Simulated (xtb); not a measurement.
SiH₂I₂, SMILES I[SiH2]I. All values are semi-empirical tight-binding results from xtb (GFN2-xTB unless named), good for trends rather than for accurate numbers. Coordinates come from a GFN2-xTB optimisation. The isomer is the one that the SMILES or the coordinates give; other isomers of the formula were not compared.

Optimised geometry:

```xyz
5

Si     0.0000     0.0000     1.2171
I      2.0083     0.0000    -0.1982
I     -2.0083     0.0000    -0.1982
H      0.0000     1.2263     1.9837
H      0.0000    -1.2263     1.9837
```

**Question.** Estimate the properties. (An estimate is asked for; the answer gives what the named calculation found.)

**Answer.** 
```
Property                                         Result
----------------------------------------  -------------
point group as xtb finds it                         C2v
orbital gap                                     5.09 eV
zero-point energy                         11.8 kcal/mol
G − E(el) at 298.15 K (modified RRHO)     -8.0 kcal/mol
static polarisability (D4 model)             93.7 bohr³
solvation energy, GFN2-xTB/ALPB(water)    -2.6 kcal/mol
solvation energy, GFN2-xTB/ALPB(toluene)  -5.4 kcal/mol
```

**Question.** Give the atomic charges and the Wiberg bond orders between heavy atoms. (Estimate from the structure and the level; the computed values follow.)

**Answer.** charges (e) Si1 0.51, I2 -0.17, I3 -0.17, H4 -0.08, H5 -0.08. Bond orders Si1–I2 1.09, Si1–I3 1.09.
